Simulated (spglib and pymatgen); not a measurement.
Space group P6₃/mcm (No. 193); a = 8.2085 Å, b = 8.2085 Å, c = 5.4372 Å, α = 90.00°, β = 90.00°, γ = 120.00°

```csv
atom,site,symmetry,x,y,z
Ti,6g,m2m,0.2449,0.2449,0.2500
Ti,4d,3.2,0.3333,0.6667,0.0000
Co,2b,-3.m,0.0000,0.0000,0.0000
Sn,6g,m2m,0.6036,0.6036,0.2500
```

The cell is strained by -2 % along [111]; perpendicular directions and fractional coordinates are kept.

**Question.** Give the symmetry of the changed crystal and its independent sites.

**Answer.** Monoclinic, point group 2/m (order 4, from 24), Pearson symbol mS36. Geometry alone; nothing is said of energy. Sites in one of the equivalent settings:

Space group C2/m (No. 12); a = 8.095 Å, b = 14.218 Å, c = 5.404 Å, α = γ = 90.00°, β = 91.07°

```json
[
 {"atom": "Ti", "site": "8j", "symmetry": "1", "x": "0.1224", "y": "0.1224", "z": "0.7500"},
 {"atom": "Ti", "site": "4i", "symmetry": "m", "x": "0.2449", "y": "0.0000", "z": "0.2500"},
 {"atom": "Ti", "site": "4g", "symmetry": "2", "x": "0.0000", "y": "0.3333", "z": "0.0000"},
 {"atom": "Ti", "site": "4h", "symmetry": "2", "x": "0.5000", "y": "0.1667", "z": "0.5000"},
 {"atom": "Co", "site": "2a", "symmetry": "2/m", "x": "0.0000", "y": "0.0000", "z": "0.0000"},
 {"atom": "Co", "site": "2c", "symmetry": "2/m", "x": "0.5000", "y": "0.5000", "z": "0.5000"},
 {"atom": "Sn", "site": "8j", "symmetry": "1", "x": "0.1982", "y": "0.1982", "z": "0.2500"},
 {"atom": "Sn", "site": "4i", "symmetry": "m", "x": "0.1036", "y": "0.5000", "z": "0.2500"}
]
```

Coordinates from mp-1208283 of the Materials Project (computed, not measured). By spglib and pymatgen, symprec 0.01 Å.
